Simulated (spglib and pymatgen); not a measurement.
Simulated powder pattern, Cu Kα, λ = 1.54184 Å (kinematic, ideal powder, no thermal factors, no anomalous dispersion; the 14 strongest lines at most, above 1 %, up to 2θ = 90°):

```csv
2θ (°),I/Imax (%)
31.71,11
35.34,62
36.09,80
37.22,100
46.54,13
52.82,27
55.95,13
57.56,15
58.73,8.5
63.82,8.5
65.64,15
68.41,9.0
72.31,12
75.56,18
```

Question: Which structure gives this pattern?
A. Hf5GaSn3, P6₃/mcm (No. 193), a = b = 8.5856 Å, c = 5.8002 Å, α = β = 90.00°, γ = 120.00°
B. Hf5CuSn3, P6₃/mcm (No. 193), a = b = 8.5286 Å, c = 5.7936 Å, α = β = 90.00°, γ = 120.00°
C. Hf10CuSn7, P-31m (No. 162), a = b = 8.6203 Å, c = 5.8340 Å, α = β = 90.00°, γ = 120.00°
D. Zr5CuSn3, P6₃/mcm (No. 193), a = b = 8.6463 Å, c = 5.8787 Å, α = β = 90.00°, γ = 120.00°

Answer: C, Hf10CuSn7, P-31m (No. 162), a = b = 8.6203 Å, c = 5.8340 Å, α = β = 90.00°, γ = 120.00°

Other candidates: Hf5CuSn3, DFT-relaxed, Materials Project mp-31469; Hf5GaSn3, DFT-relaxed, Materials Project mp-1189978; Zr5CuSn3, DFT-relaxed, Materials Project mp-1106301.

Structure: Materials Project mp-1224607, relaxed with DFT. By spglib and pymatgen, symprec 0.01 Å.
